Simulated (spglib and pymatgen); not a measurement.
## DyTlTe2: one structure

```yaml
crystal:
  lattice:
    - [2.22093, 1.28225, 8.14889]
    - [-2.22093, 1.28225, 8.14889]
    - [0.00000, -2.56450, 8.14889]
  atoms:
    - { symbol: Dy, position: [0.00000, 0.00000, 0.00000] }
    - { symbol: Tl, position: [0.50000, 0.50000, 0.50000] }
    - { symbol: Te, position: [0.73758, 0.73758, 0.73758] }
    - { symbol: Te, position: [0.26242, 0.26242, 0.26242] }
```

Question: Write the same structure as an XYZ file.

Answer: 
```xyz
4
Lattice="2.2209 1.2823 8.1489 -2.2209 1.2823 8.1489 0.0000 -2.5645 8.1489" Properties=species:S:1:pos:R:3 pbc="T T T"
Dy     2.2209     1.2823     8.1489
Tl     0.0000     0.0000    12.2233
Te     0.0000     0.0000    18.0313
Te     0.0000     0.0000     6.4154
```

Structure: Materials Project mp-1007908, relaxed with DFT. Worked out with spglib and pymatgen to 0.01 Å.
